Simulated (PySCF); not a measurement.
Gas-phase reaction: 2 HCl + 3 C3H8 = CH2Cl2 + 4 C2H6

Energies from PySCF (xtb for GFN2), thermal terms from the rigid-rotor harmonic-oscillator model, ideal gas at 1 bar. The comparison is the NASA 1993 polynomial table, which mixes measured and estimated data. † marks an energy on the PBE0/def2-TZVP geometry and frequencies; other levels use their own. MP2 freezes the core. 6-31G* has spherical d functions here. All species are closed-shell singlets. B3LYP is the form with VWN-RPA correlation. MP2 isn't extrapolated to the basis-set limit; its ΔH°(298 K) is 92.2 kJ in def2-SVP and 74.5 kJ in def2-TZVPP. The harmonic model lacks anharmonicity and excited electronic states, which grow with temperature; levels with a mode under 35 cm⁻¹ are left out. Internal rotation in C3H8, C2H6 is treated as a harmonic vibration of one conformer, which makes the entropy rough.

log10 K (1 bar standard state):

```json
[
 {"T (K)": "500", "table": "-7.1", "B3LYP/6-31G*": "-2.7", "GFN2-xTB": "-5.7", "MP2/def2-SVP†": "-9.6"},
 {"T (K)": "600", "table": "-6.0", "B3LYP/6-31G*": "-2.3", "GFN2-xTB": "-4.8", "MP2/def2-SVP†": "-8.1"},
 {"T (K)": "1200", "table": "-3.4", "B3LYP/6-31G*": "-1.5", "GFN2-xTB": "-2.8", "MP2/def2-SVP†": "-4.4"},
 {"T (K)": "2000", "table": "-2.5", "B3LYP/6-31G*": "-1.4", "GFN2-xTB": "-2.1", "MP2/def2-SVP†": "-3.1"},
 {"T (K)": "2500", "table": "-2.2", "B3LYP/6-31G*": "-1.4", "GFN2-xTB": "-1.9", "MP2/def2-SVP†": "-2.7"}
]
```
Ten kJ in ΔG° is worth 1.04 decades in K at 500 K and 0.21 at 2500 K.
